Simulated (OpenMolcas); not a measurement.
Spin-orbit levels of [Pt(NH3)6]2+

[Pt(NH3)6]2+, a model complex in vacuum: octahedral, Pt–NH3 2.18 Å; shape imposed, not necessarily the one it adopts.

```xyz
25

Pt     0.0000     0.0000     0.0000
N      2.1760     0.0000     0.0000
H      2.5745     0.9389     0.0000
H      2.5745    -0.4695     0.8131
H      2.5745    -0.4694    -0.8131
N     -2.1760     0.0000     0.0000
H     -2.5745     0.9389     0.0000
H     -2.5745    -0.4695    -0.8131
H     -2.5745    -0.4694     0.8131
N      0.0000     2.1760     0.0000
H      0.0000     2.5745     0.9389
H      0.8131     2.5745    -0.4695
H     -0.8131     2.5745    -0.4694
N      0.0000    -2.1760     0.0000
H      0.0000    -2.5745     0.9389
H     -0.8131    -2.5745    -0.4695
H      0.8131    -2.5745    -0.4694
N      0.0000     0.0000     2.1760
H      0.9389     0.0000     2.5745
H     -0.4695     0.8131     2.5745
H     -0.4694    -0.8131     2.5745
N      0.0000     0.0000    -2.1760
H      0.9389     0.0000    -2.5745
H     -0.4695    -0.8131    -2.5745
H     -0.4694     0.8131    -2.5745
```

Levels from SA-CASSCF(8,5) on the 5d orbitals, ANO-RCC-VDZP on Pt, N and ANO-RCC-VDZ on H, scalar-relativistic DKH2, RICD integrals (OpenMolcas 26.06), with spin-orbit coupling by RASSI and atomic mean-field integrals over 45 states.

```json
[
 {"E (cm⁻¹)": "0.0", "states": "2", "spin-free parts": "3A2 parentage 95 %, 3T2 parentage 4 %"},
 {"E (cm⁻¹)": "0.1", "states": "1", "spin-free parts": "3A2 parentage 95 %, 3T2 parentage 4 %"},
 {"E (cm⁻¹)": "10660", "states": "2", "spin-free parts": "1E parentage 91 %, 3T2 parentage 6 %, 3T1 parentage 3 %"},
 {"E (cm⁻¹)": "20240", "states": "1", "spin-free parts": "1A1 parentage 87 %, 3T1 parentage 13 %"},
 {"E (cm⁻¹)": "26690", "states": "2", "spin-free parts": "3T2 parentage 76 %, 3T1 parentage 21 %, 1E parentage 3 %"},
 {"E (cm⁻¹)": "26900", "states": "2", "spin-free parts": "3T2 parentage 86 %, 3T1 parentage 10 %, 1T1 parentage 4 %"},
 {"E (cm⁻¹)": "26900", "states": "1", "spin-free parts": "3T2 parentage 86 %, 3T1 parentage 10 %, 1T1 parentage 4 %"},
 {"E (cm⁻¹)": "29460", "states": "2", "spin-free parts": "3T2 parentage 76 %, 3T1 parentage 13 %, 1T2 parentage 8 %"},
 {"E (cm⁻¹)": "29470", "states": "1", "spin-free parts": "3T2 parentage 76 %, 3T1 parentage 13 %, 1T2 parentage 8 %"},
 {"E (cm⁻¹)": "31770", "states": "1", "spin-free parts": "3T2 parentage 100 %"},
 {"E (cm⁻¹)": "37190", "states": "1", "spin-free parts": "3T1 parentage 66 %, 3T2 parentage 17 %, 1T2 parentage 15 %"},
 {"E (cm⁻¹)": "37200", "states": "2", "spin-free parts": "3T1 parentage 66 %, 3T2 parentage 17 %, 1T2 parentage 15 %"},
 {"E (cm⁻¹)": "37890", "states": "1", "spin-free parts": "3T1 parentage 85 %, 3T2 parentage 11 %, 1T1 parentage 4 %"},
 {"E (cm⁻¹)": "37900", "states": "2", "spin-free parts": "3T1 parentage 85 %, 3T2 parentage 11 %, 1T1 parentage 4 %"},
 {"E (cm⁻¹)": "38600", "states": "1", "spin-free parts": "3T1 parentage 87 %, 1A1 parentage 13 %"},
 {"E (cm⁻¹)": "39330", "states": "2", "spin-free parts": "3T1 parentage 76 %, 3T2 parentage 15 %, 1E parentage 9 %"},
 {"E (cm⁻¹)": "41020", "states": "1", "spin-free parts": "1T2 parentage 72 %, 3T1 parentage 27 %"},
 {"E (cm⁻¹)": "41030", "states": "2", "spin-free parts": "1T2 parentage 72 %, 3T1 parentage 27 %"},
 {"E (cm⁻¹)": "44510", "states": "1", "spin-free parts": "1T1 parentage 90 %, 3T1 parentage 8 %"},
 {"E (cm⁻¹)": "44520", "states": "2", "spin-free parts": "1T1 parentage 90 %, 3T1 parentage 8 %"}
]
```

Ligand-to-metal charge-transfer configurations lie outside the minimal active space. The geometry is a model, so the numbers describe that model and not a measured compound. CASSCF on this space leaves out dynamic correlation.
